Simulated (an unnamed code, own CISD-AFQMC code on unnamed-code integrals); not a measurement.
HClSi, SMILES `[SiH]Cl` (excited triplet) (charge 0, multiplicity 3). This triplet is an excited state, 1.49 eV above the relaxed singlet at the level composite: frozen-core CCSD(T) with HF/cc-pVQZ and the correlation energy extrapolated as X^-3 from cc-pVTZ and cc-pVQZ, plus CCSDT(Q) minus CCSD(T) in cc-pVDZ // PBE0-D3(BJ)/def2-TZVP (unnamed code).

Cartesian coordinates (Å):
SMILES: [SiH]Cl
```xyz
3

Si    -0.2573     0.5958     0.0000
Cl     1.6288    -0.2006     0.0000
H     -1.3716    -0.3953     0.0000
```
Charge 0, spin multiplicity 3.

Frozen-core correlation energies in cc-pVDZ at a geometry from PBE0-D3(BJ)/def2-TZVP, on an HF energy of -748.98197 Ha (<S^2> = 2.01). Wave-function levels are from the unnamed code, the walk from an own CISD-AFQMC code on the unnamed code integrals (time step 0.005/Ha, trial state from CCSD amplitudes, largest double 0.03).

```csv
level,correlation energy (mHa)
MP2,-196.9
CCSD,-223.4
CCSD(T),-228.6
CCSDT(Q),-229.8
```

Task: What correlation energy does phaseless AFQMC give, and where does it lie among these levels?

Result: -229.4 ± 0.3 mHa (one standard error). AFQMC minus each level: MP2 -32.5 mHa, CCSD -6.1 mHa, CCSD(T) -0.9 mHa, CCSDT(Q) +0.3 mHa.
